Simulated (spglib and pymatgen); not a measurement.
Space group P-3m1 (No. 164); a = b = 6.361 Å, c = 4.970 Å, α = β = 90.00°, γ = 120.00°

```
atom  site  symmetry       x       y       z
----  ----  --------  ------  ------  ------
Cs      2d       3m.  0.6667  0.3333  0.3045
Hf      1a      -3m.  0.0000  0.0000  0.0000
F       6i       .m.  0.1511  0.3021  0.2215
```

### Question
With the formal charges Cs +1, Hf +4, F -1, give the electrostatic site potentials and the Ewald energy per formula unit.

### Answer
Ewald energy -117.30 eV per Cs2HfF6 (-11318 kJ/mol). Potentials: Cs (2d) -9.25 V, Hf (1a) -35.68 V, F (6i) 12.23 V (zero of potential: the cell average). This is the point-charge term alone, without repulsion, polarisation or covalency.

The structure is the DFT-relaxed one (GGA, GGA+U or r2SCAN) of Materials Project entry mp-13948. By spglib and pymatgen, symprec 0.01 Å.
